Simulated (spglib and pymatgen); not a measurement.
Total pair distribution g(r) of the ideal crystal, all pairs weighted alike, broadened by a Gaussian of σ = 0.08 Å:

| r (Å) | g(r) |
|---|---|
| 2.2 | 0.00 |
| 2.3 | 0.03 |
| 2.4 | 0.57 |
| 2.5 | 2.48 |
| 2.6 | 2.27 |
| 2.7 | 0.43 |
| 2.8 | 0.02 |
| 2.9 | 0.00 |
| 3.0 | 0.01 |
| 3.1 | 0.22 |
| 3.2 | 1.30 |
| 3.3 | 1.58 |
| 3.4 | 0.52 |
| 3.5 | 1.31 |
| 3.6 | 2.89 |
| 3.7 | 1.35 |
| 3.8 | 0.13 |
| 3.9 | 0.09 |
| 4.0 | 1.31 |
| 4.1 | 4.20 |
| 4.2 | 2.83 |
| 4.3 | 0.40 |
| 4.4 | 0.06 |
| 4.5 | 0.61 |
| 4.6 | 1.72 |
| 4.7 | 1.02 |
| 4.8 | 0.15 |
| 4.9 | 0.51 |
| 5.0 | 1.98 |
| 5.1 | 1.76 |
| 5.2 | 0.38 |
| 5.3 | 0.02 |
| 5.4 | 0.00 |
| 5.5 | 0.00 |
| 5.6 | 0.04 |
| 5.7 | 0.56 |
| 5.8 | 1.94 |
| 5.9 | 1.56 |
| 6.0 | 0.30 |

Question: To which candidate does the pair distribution belong?
A) Cs3InCl6, Fm-3m (No. 225), a = b = c = 11.6310 Å, α = β = γ = 90.00°
B) CsIn3O5, Pnma (No. 62), a = 10.1512 Å, b = 3.3638 Å, c = 16.5974 Å, α = β = γ = 90.00°
C) CsInCl3, Fm-3m (No. 225), a = b = c = 11.0203 Å, α = β = γ = 90.00°
D) CsInI3, Fm-3m (No. 225), a = b = c = 12.4608 Å, α = β = γ = 90.00°

Answer: A, Cs3InCl6, Fm-3m (No. 225), a = b = c = 11.6310 Å, α = β = γ = 90.00°

Other candidates: CsInCl3, DFT-relaxed, Materials Project mp-1112961; CsIn3O5, DFT-relaxed, Materials Project mp-559213; CsInI3, DFT-relaxed, Materials Project mp-1112643.

Structure: Materials Project mp-1112991, relaxed with DFT. (spglib and pymatgen; tolerance 0.01 Å.)
